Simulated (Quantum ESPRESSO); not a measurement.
K₂TlInCl₆, space group Fm-3m (No. 225):

```
InK2TlCl6
1.0
    0.00000     5.56661     5.56661
    5.56661     0.00000     5.56661
    5.56661     5.56661     0.00000
K Tl In Cl
2 1 1 6
Direct
  0.75000   0.75000   0.75000
  0.25000   0.25000   0.25000
  0.50000   0.50000   0.50000
  0.00000   0.00000   0.00000
  0.77145   0.22855   0.22855
  0.22855   0.77145   0.77145
  0.22855   0.77145   0.22855
  0.77145   0.22855   0.77145
  0.22855   0.22855   0.77145
  0.77145   0.77145   0.22855
```
Geometry: a computed entry of the Materials Project; it was not checked against measured cells. It is K2TlInCl6 in Fm-3m; whether this form has been observed was not checked. Stability against distortions was not tested.

```json
[
 {"site": "K", "Wyckoff letter": "c", "site symmetry": "-43m"},
 {"site": "Tl", "Wyckoff letter": "b", "site symmetry": "m-3m"},
 {"site": "In", "Wyckoff letter": "a", "site symmetry": "m-3m"},
 {"site": "Cl", "Wyckoff letter": "e", "site symmetry": "4mm"}
]
```

Cores are frozen. Against all-electron runs on small test molecules, this scheme's |Vzz| missed by −3 to −9 % on Cl.

Q: Where does symmetry force the field gradient to vanish or to be axial, and what does PBE PAW (JTH datasets; density from pw.x of a modified build of Quantum ESPRESSO, gradients reconstructed from it by a script) give?

A: 
| site | by symmetry | Vzz (a.u.) | η_Q |
|---|---|---|---|
| K | vanishes (cubic site) | 0 | – |
| Tl | vanishes (cubic site) | 0 | – |
| In | vanishes (cubic site) | 0 | – |
| Cl | axial, η = 0 (an axis of order 3 or more) | 1.277 | 0.00 |
